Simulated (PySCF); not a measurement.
C5H6O2, SMILES C=CO[C@@H]1C=CO1.

Geometry: PBE-D3(BJ)/def2-SVP. The structure was generated by enumeration; whether it is a known compound was not checked. The values are those of a single conformer.

Calculation: PySCF with PBE-D3(BJ)/def2-SVP.

No scaling factor is applied to the harmonic values.

Problem. Estimate the vibrational spectrum. (The exact figures need the calculation; the answer reports its results.)

Solution. 
| mode | ν (cm⁻¹) | IR (km/mol) | moving atoms (share of kinetic energy) |
|---|---|---|---|
| 1 | 103 | 1.8 | C 49 %, O 33 %, H 18 % |
| 2 | 170 | 2.5 | C 44 %, H 36 %, O 20 % |
| 3 | 183 | 5.5 | C 49 %, H 31 %, O 20 % |
| 4 | 301 | 5.5 | C 48 %, H 27 %, O 25 % |
| 5 | 388 | 5.4 | C 40 %, O 37 %, H 22 % |
| 6 | 554 | 5.1 | C 52 %, H 26 %, O 22 % |
| 7 | 607 | 17.4 | O 41 %, H 32 %, C 27 % |
| 8 | 658 | 29.7 | H 72 %, O 15 %, C 13 % |
| 9 | 695 | 4.3 | H 60 %, C 32 %, O 9 % |
| 10 | 765 | 106.4 | C 58 %, O 36 % |
| 11 | 814 | 48.6 | H 72 %, C 28 % |
| 12 | 873 | 4.2 | H 53 %, C 42 % |
| 13 | 918 | 10.0 | C 49 %, H 35 %, O 17 % |
| 14 | 933 | 7.3 | H 49 %, C 39 %, O 12 % |
| 15 | 948 | 18.9 | H 83 %, C 16 % |
| 16 | 961 | 30.8 | H 48 %, C 29 %, O 23 % |
| 17 | 1026 | 108.6 | H 63 %, O 19 %, C 18 % |
| 18 | 1056 | 32.5 | C 51 %, H 33 %, O 16 % |
| 19 | 1151 | 31.6 | H 51 %, C 33 %, O 16 % |
| 20 | 1169 | 34.9 | H 58 %, C 33 %, O 9 % |
| 21 | 1217 | 219.0 | C 48 %, O 28 %, H 25 % |
| 22 | 1279 | 16.3 | C 47 %, H 42 %, O 11 % |
| 23 | 1307 | 97.2 | H 72 %, C 16 %, O 13 % |
| 24 | 1341 | 60.4 | H 68 %, C 29 % |
| 25 | 1367 | 4.5 | H 81 %, C 19 % |
| 26 | 1591 | 25.2 | C 87 %, H 12 % |
| 27 | 1655 | 117.9 | C 86 %, H 13 % |
| 28 | 2967 | 22.2 | H 92 % |
| 29 | 3105 | 0.9 | H 95 % |
| 30 | 3131 | 10.2 | H 91 %, C 9 % |
| 31 | 3148 | 7.0 | H 91 %, C 9 % |
| 32 | 3209 | 1.7 | H 89 %, C 11 % |
| 33 | 3233 | 1.0 | H 90 %, C 10 % |
